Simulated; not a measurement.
Pulling on the Mg1–I3 bond in FIMg (SMILES [F][Mg][I]) (multiplicity 1 held, fragments rigid). Energies count from the point at 2.532 Å.
Geometry at that point (charge 0, multiplicity 1):
| atom | x (Å) | y (Å) | z (Å) |
|---|---|---|---|
| Mg | 0.0000 | 0.0000 | -1.6006 |
| F | 0.0000 | 0.0000 | -3.3514 |
| I | 0.0000 | 0.0000 | 0.9315 |

R- and RO- levels are restricted; in cc, def2 and unpolarised 6-31G sets they are followed outwards from rest. U- levels take the lowest unrestricted solution at each point, which mixes spins at long bonds. Active spaces are followed from a long bond inwards. Levels need not reach the same state.

Correlated levels freeze the cores. Filled d and f shells under p-block atoms count as core.

Run with an electronic-structure code. Each number belongs to the level named beside it. In def2 rows elements past Kr take small-core potentials, without spin–orbit coupling.

Energies in kcal/mol.

| R (Å) | U-HF/def2-SVPD | R-SCS-MP2/def2-SVPD | SC-NEVPT2 on CASSCF(6,4)/def2-SVPD | FIC-MRCISD+Q on CASSCF(6,4)/def2-SVPD |
|---|---|---|---|---|
| 2.026 | 57.8 | 59.4 | 59.2 | 59.4 |
| 2.279 | 11.6 | 12.4 | 12.5 | 12.4 |
| 2.532 | 0.0 | 0.0 | 0.0 | 0.0 |
| 2.785 | 3.7 | 3.0 | 3.0 | 2.9 |
| 3.039 | 13.8 | 12.4 | 12.2 | 12.2 |
| 3.418 | 32.3 | 29.9 | 29.6 | 29.4 |
| 3.798 | 49.0 | 46.8 | 46.3 | 45.9 |
| 4.431 | 59.8 | 69.5 | 66.4 | 66.5 |
| 5.064 | 62.3 | 84.6 | 75.8 | 75.8 |
| 5.824 | 63.0 | 94.3 | 79.1 | 78.5 |
| 6.837 | 63.1 | 96.3 | 82.1 | 79.1 |
| 8.103 | 63.1 | 89.4 | 82.2 | 79.2 |

Doubts at one or more of the structures used: a spin-contaminated determinant (U-HF/def2-SVPD); a restricted determinant that unrestricted orbitals would lower (R-SCS-MP2/def2-SVPD); active orbitals that take no part (SC-NEVPT2 on CASSCF(6,4)/def2-SVPD, FIC-MRCISD+Q on CASSCF(6,4)/def2-SVPD).
